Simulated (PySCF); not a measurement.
Gas-phase reaction: InF3 + BrF ⇌ InBr + 2 F2

Method: PySCF energies plus ideal-gas RRHO corrections (1 bar). † marks an energy on the PBE0/def2-TZVP geometry and frequencies; other levels use their own. MP2 freezes the core. All species are closed-shell singlets. In: scalar-relativistic def2 core potential, no spin-orbit coupling. Br: all electrons, no relativistic terms. MP2 isn't extrapolated to the basis-set limit; its ΔH°(298 K) is 776.2 kJ in def2-SVP and 781.5 kJ in def2-TZVPP. The harmonic model lacks anharmonicity and excited electronic states, which grow with temperature; levels with a mode under 35 cm⁻¹ are left out.

```csv
level,"ΔE electronic, kJ","ΔH°(298 K), kJ","ΔS°(298 K), J/K","ΔG°(1800 K), kJ"
BLYP/def2-TZVP†,695,693,125,483
M06-2X/def2-TZVP†,778,777,125,567
MP2/def2-SVP†,777,776,125,566
MP2/def2-TZVPP†,783,781,125,571
PBE/def2-SVP,655,653,123,446
PBE/def2-TZVP†,703,702,125,491
ωB97M-V/def2-TZVP†,756,754,125,544
```
ΔH° is lowest at PBE/def2-SVP and highest at MP2/def2-TZVPP†. No reference value is set beside these.
